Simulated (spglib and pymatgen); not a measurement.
Simulated powder pattern, Co Kα, λ = 1.79026 Å (kinematic, ideal powder, no thermal factors, no anomalous dispersion; the 14 strongest lines at most, above 1 %, up to 2θ = 90°):

```tsv
2θ (°)	I/Imax (%)
20.87	15
25.42	15
33.43	100
35.96	93
46.78	11
49.91	49
58.08	15
63.04	36
64.64	18
70.23	8.8
76.25	17
81.51	11
82.22	8.8
85.85	16
```

Problem. Which structure gives this pattern?
A) KBaLaWO6, Pnnn, origin choice 1 (No. 48), a = 8.6535 Å, b = 8.6548 Å, c = 8.6668 Å, α = β = γ = 90.00°
B) Ba2La2Mn(WO6)2, R-3m, hexagonal axes (No. 166), a = b = 5.7998 Å, c = 27.7546 Å, α = β = 90.00°, γ = 120.00°
C) KBaLaWO6, F-43m (No. 216), a = b = c = 8.6891 Å, α = β = γ = 90.00°
D) BaSrMnWO6, F-43m (No. 216), a = b = c = 8.2594 Å, α = β = γ = 90.00°

Solution. B, Ba2La2Mn(WO6)2, R-3m, hexagonal axes (No. 166), a = b = 5.7998 Å, c = 27.7546 Å, α = β = 90.00°, γ = 120.00°

Other candidates: KBaLaWO6, DFT-relaxed, Materials Project mp-1519457; KBaLaWO6, DFT-relaxed, Materials Project mp-1519429; BaSrMnWO6, DFT-relaxed, Materials Project mp-1519441.

The structure is the DFT-relaxed one (GGA, GGA+U or r2SCAN) of Materials Project entry mp-560825. (spglib and pymatgen; tolerance 0.01 Å.)
